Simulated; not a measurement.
# Refining one setting for BiSe (Fm-3m, 2 atoms in the cell)

```
CELL_PARAMETERS angstrom
      0.00000     3.08006     3.08006
      3.08006     0.00000     3.08006
      3.08006     3.08006     0.00000
ATOMIC_POSITIONS crystal
  Bi 0.00000 0.00000 0.00000
  Se 0.50000 0.50000 0.50000
```

Method of the run: PBEsol, default PAW files made with PBE (plane waves).

The starting cell comes from a database of computed structures (which also holds hypothetical and non-ambient phases and stackings), without a prior relaxation at this level. The program's pressure includes its estimate of the finite-basis (Pulay) stress.

Held fixed: hamiltonian.xc = pbesol; hamiltonian.pseudopotentials = {kind: paw} (the program's default PAW files); scf.occupations.method = gaussian; scf.occupations.width = 0.136 eV.

ΔF is the free energy per atom less that of the last row (23 23 23).

```
kpoints.mp_grid.grid  ΔF (meV/atom)  pressure (GPa)  k-points  iterations
--------------------  -------------  --------------  --------  ----------
1 1 1                        3881.0           29.50         1           9
2 2 2                         430.1            2.84         3           7
3 3 3                          47.9           -2.62         4           6
4 4 4                         -14.2           -2.60         8           6
5 5 5                          39.9           -2.68        10           6
6 6 6                          14.3           -2.63        16           6
8 8 8                           4.3           -2.63        29           6
9 9 9                           4.6           -2.63        35           7
10 10 10                      -1.20           -2.76        47           6
12 12 12                       -3.8           -2.76        72           7
15 15 15                      -1.04           -2.73       120           6
18 18 18                       0.40           -2.69       195           6
23 23 23                       0.00           -2.70       364           6
```

Keys are those of the program.
